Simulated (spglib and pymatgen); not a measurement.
Space group I4/mmm (No. 139); a = b = 5.049 Å, c = 35.926 Å, α = β = γ = 90.00°

```csv
atom,site,symmetry,x,y,z
Ba,4e,4mm,0.0000,0.0000,0.4326
Ba,4e,4mm,0.0000,0.0000,0.3003
Zr,2a,4/mmm,0.0000,0.0000,0.0000
Zr,4e,4mm,0.0000,0.0000,0.1432
S,8g,2mm.,0.0000,0.5000,0.1394
S,4c,mmm.,0.0000,0.5000,0.0000
S,4e,4mm,0.0000,0.0000,0.2131
S,4e,4mm,0.0000,0.0000,0.0705
```

List the strongest reflections for neutron radiation (λ = 1.5401 Å).

Simulated powder pattern, neutron, λ = 1.5401 Å (kinematic, ideal powder, no thermal factors, coherent scattering alone; the 30 strongest lines at most, above 1 %, up to 2θ = 90°):

| 2θ (°) | I/Imax (%) | hkl |
|---|---|---|
| 14.78 | 15 | (006) |
| 17.72 | 16 | (101) |
| 24.71 | 64 | (107) |
| 24.91 | 51 | (110) |
| 31.99 | 27 | (118) |
| 34.92 | 40 | (0 0 14) |
| 35.52 | 100 | (200) |
| 37.04 | 20 | (1 0 13) |
| 43.38 | 23 | (1 1 14) |
| 43.75 | 44 | (217) |
| 50.67 | 83 | (2 0 14) |
| 51.11 | 53 | (220) |
| 52.26 | 22 | (2 1 13) |
| 57.57 | 14 | (307) |
| 57.67 | 23 | (310) |
| 61.58 | 17 | (318) |
| 62.47 | 11 | (1 1 22) |
| 63.40 | 58 | (2 2 14) |
| 69.23 | 22 | (3 1 14) |
| 69.50 | 21 | (327) |
| 73.66 | 12 | (2 1 23) |
| 75.19 | 30 | (400) |
| 76.12 | 13 | (3 2 13) |
| 80.56 | 18 | (417) |
| 84.40 | 14 | (2 1 27) |
| 84.63 | 24 | (2 0 28) |
| 84.83 | 15 | (3 1 22) |
| 85.67 | 40 | (4 0 14) |
| 86.01 | 52 | (420) |
| 86.92 | 11 | (4 1 13) |

Structure: Materials Project mp-14883, relaxed with DFT. By spglib and pymatgen, symprec 0.01 Å.
